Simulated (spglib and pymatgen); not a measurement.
Simulated powder pattern, Cu Kα, λ = 1.54184 Å (kinematic, ideal powder, no thermal factors, no anomalous dispersion; the 14 strongest lines at most, above 1 %, up to 2θ = 90°):

| 2θ (°) | I/Imax (%) |
|---|---|
| 22.80 | 11 |
| 35.15 | 71 |
| 35.69 | 100 |
| 38.17 | 50 |
| 40.04 | 31 |
| 44.93 | 17 |
| 48.59 | 11 |
| 55.85 | 13 |
| 56.51 | 20 |
| 61.73 | 11 |
| 66.70 | 28 |
| 67.73 | 22 |
| 70.92 | 11 |
| 74.29 | 7.3 |

### Question
To which candidate does the pattern belong?
A. Hf6FeSb2, P-62m (No. 189), a = b = 7.7042 Å, c = 3.5867 Å, α = β = 90.00°, γ = 120.00°
B. Hf(VGa2)2, I4/mmm (No. 139), a = b = 6.4009 Å, c = 5.1509 Å, α = β = γ = 90.00°
C. Hf2GaSb3, P-4m2 (No. 115), a = b = 3.9076 Å, c = 8.6803 Å, α = β = γ = 90.00°
D. Hf6Ga2Fe, P-62m (No. 189), a = b = 7.8008 Å, c = 3.2923 Å, α = β = 90.00°, γ = 120.00°

### Answer
D, Hf6Ga2Fe, P-62m (No. 189), a = b = 7.8008 Å, c = 3.2923 Å, α = β = 90.00°, γ = 120.00°

Other candidates: Hf2GaSb3, DFT-relaxed, Materials Project mp-1018709; Hf(VGa2)2, DFT-relaxed, Materials Project mp-1025167; Hf6FeSb2, DFT-relaxed, Materials Project mp-1206135.

Coordinates from mp-1087487 of the Materials Project (computed, not measured). By spglib and pymatgen, symprec 0.01 Å.
